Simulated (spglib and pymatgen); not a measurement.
Space group P4/mbm (No. 127); a = 8.8471 Å, b = 8.8471 Å, c = 2.7019 Å, α = 90.00°, β = 90.00°, γ = 90.00°

| atom | site | symmetry | x | y | z |
|---|---|---|---|---|---|
| Mn | 4h | m.2m | 0.1786 | 0.3214 | 0.5000 |
| Ga | 2d | m.mm | 0.0000 | 0.5000 | 0.0000 |
| Ga | 8i | m.. | 0.2069 | 0.0648 | 0.0000 |

Question: Decompose the zone-centre vibrations into irreducible representations and say which are IR or Raman active.

Answer: Point group 4/mmm, 14 atoms in the primitive cell, 42 modes. Γ = 3A1g + 3A2g + 3B1g + 3B2g + 3Eg + A1u + 3A2u + 3B1u + B2u + 8Eu. Acoustic: A2u + Eu. IR active: 2A2u + 7Eu. Raman active: 3A1g + 3B1g + 3B2g + 3Eg. Silent: 3A2g + A1u + 3B1u + B2u. (Labels as in phonopy's character tables, standard setting.)

Coordinates from mp-607225 of the Materials Project (computed, not measured). By spglib and pymatgen, symprec 0.01 Å.
